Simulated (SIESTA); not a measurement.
## Cost against accuracy: kgrid.MonkhorstPack for MgSb2 (P1, 6 atoms in the cell)

```xyz
6
Lattice="5.6099 -2.1715 0.0000 5.6099 2.1715 0.0000 -2.0732 0.0000 6.7100" Properties=species:S:1:pos:R:3 pbc="T T T"
Mg     3.8359     0.1245     1.4246
Mg    -0.6767     0.0381     4.3915
Sb    10.9392    -0.0549     0.2311
Sb     6.7784    -0.0822     2.4030
Sb     2.6787    -0.0204     4.1536
Sb     6.1000    -0.0052     6.4079
```

Level of theory: SIESTA with GGA PBEsol, numerical atomic orbitals TZP, PseudoDojo PBEsol standard norm-conserving potentials (rewritten from UPF to PSML).

Base settings: XC.functional = GGA; XC.authors = PBEsol; potentials = PseudoDojo PBEsol standard; PAO.BasisSize = TZP; PAO.EnergyShift = 0.01 Ry; MeshCutoff = 400 Ry; kgrid.MonkhorstPack = 4 4 3; OccupationFunction = MP; OccupationMPOrder = 0; ElectronicTemperature = 0.1 eV.

Misses are taken against the tightest run, 13 13 8, which need not be fully converged itself. The energy is the free energy per atom.

Core times come from one kind of shared machine and are given to one figure; runs under 30 s give none.

The starting cell comes from a database of computed structures (which also holds hypothetical and non-ambient phases and stackings), without a prior relaxation at this level. Its atoms were displaced at random from the sites of space group no. 8. Values carry the incompleteness of an atom-centred basis. In the base run, forces exceed 1 eV/Å. The run gives no clean gap (levels at the Fermi energy touch, overlap or are partly filled at this smearing), which alone does not show that the compound is a metal. Without a gap this mesh is coarse (it stands for a supercell whose shortest vector is 17 Å).

The runs (kgrid.MonkhorstPack): 1 1 1 | 2 2 1 | 2 2 2 | 3 3 2 | 4 4 3 | 5 5 3 | 6 6 4 | 7 7 4 | 8 8 5 | 9 9 6 | 11 11 7 | 13 13 8.

Problem. Which is the coarsest setting among those run that, with all tighter ones, holds the energy within 2 meV/atom of the reference, and what does it save?

Solution. 5 5 3, off by 0.04 meV/atom; its saving against the reference is no more than about a factor of 2 in time.

| kgrid.MonkhorstPack | energy less reference (meV/atom) | pressure less reference (GPa) | largest difference in the force on any atom (eV/Å) | core time / reference (rough) |
|---|---|---|---|---|
| 1 1 1 | 616.34 | 4.34 | 1.600 | 0.6 |
| 2 2 1 | 102.08 | 1.22 | 0.429 | 0.4 |
| 2 2 2 | 160.32 | 1.46 | 0.675 | 0.5 |
| 3 3 2 | -16.98 | -0.03 | 0.348 | 0.5 |
| 4 4 3 | 8.26 | 0.14 | 0.192 | 0.5 |
| 5 5 3 | -0.04 | 0.02 | 0.083 | 0.5 |
| 6 6 4 | 0.07 | -0.04 | 0.069 | 0.6 |
| 7 7 4 | -0.65 | -0.02 | 0.039 | 0.6 |
| 8 8 5 | 0.34 | 0.02 | 0.020 | 0.8 |
| 9 9 6 | -0.47 | 0.00 | 0.020 | 0.9 |
| 11 11 7 | 0.16 | 0.00 | 0.010 | 0.9 |
| 13 13 8 | 0.00 | 0.00 | 0.000 | 1 |

Left out of this page: 1 run of the series outside the window shown, repeating another row's setting, or not comparable.
